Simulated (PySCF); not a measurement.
Gas-phase reaction: CCl4 + C3H8 ⇌ 2 C2H4 + 4 Cl

Method: PySCF energies plus ideal-gas RRHO corrections (1 bar). The comparison is the NASA 1993 polynomial table, which mixes measured and estimated data. † marks an energy on the PBE0/def2-TZVP geometry and frequencies; other levels use their own. MP2 and CCSD(T) freeze the core. 6-31G* has spherical d functions here. Open shells (unrestricted): Cl (multiplicity 2); the rest are closed-shell singlets. Spin-orbit splitting is ignored; it lowers the true energy and changes the entropy of Cl. B3LYP is the form with VWN-RPA correlation. MP2 isn't extrapolated to the basis-set limit. CCSD(T) isn't extrapolated to the basis-set limit.

```csv
level,"ΔH°(298 K), kJ"
table,790.7
B3LYP/def2-TZVP†,?
BLYP/def2-TZVP†,700.1
CCSD(T)/def2-SVP†,?
HF/6-31G*,383.2
MP2/def2-SVP†,752.5
PBE0/def2-QZVP†,816.9
PBE0/def2-SVP†,817.6
r2SCAN/def2-TZVP†,?
LDA/def2-TZVP†,?
```

### Question
Fill in the missing entries.

### Answer

- B3LYP/def2-TZVP†, ΔH°(298 K), kJ: 711.8
- CCSD(T)/def2-SVP†, ΔH°(298 K), kJ: 684.5
- r2SCAN/def2-TZVP†, ΔH°(298 K), kJ: 823.3
- LDA/def2-TZVP†, ΔH°(298 K), kJ: 1096.3
